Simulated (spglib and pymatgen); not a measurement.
Space group Im-3m (No. 229); a = 8.5459 Å, b = 8.5459 Å, c = 8.5459 Å, α = 90.00°, β = 90.00°, γ = 90.00°

| atom | site | symmetry | x | y | z |
|---|---|---|---|---|---|
| Y | 8c | .-3m | 0.2500 | 0.2500 | 0.2500 |
| Ga | 12d | -4m.2 | 0.0000 | 0.2500 | 0.5000 |
| Ga | 12e | 4m.m | 0.0000 | 0.0000 | 0.2896 |
| Fe | 2a | m-3m | 0.0000 | 0.0000 | 0.0000 |

Question: What layers does a cut along (110) meet, and what is the surface unit cell?

Answer: Surface mesh 7.401 Å × 7.401 Å, angle 109.5°, area 51.64 Å². The stacking repeats (up to a lateral shift) every 6.043 Å. Layers (atoms within 0.1 Å grouped), per mesh:

```
layer  height (Å)      atoms  gap to next (Å)
-----  ----------  ---------  ---------------
1            0.00        Ga2             0.24
2            0.24        Ga2             1.27
3            1.51     Ga2 Y2             1.27
4            2.78        Ga2             0.24
5            3.02        Ga2             1.51
6            4.53  Fe Ga2 Y2             1.51
```

Coordinates from mp-1106026 of the Materials Project (computed, not measured). Analysis: spglib and pymatgen, 0.01 Å.
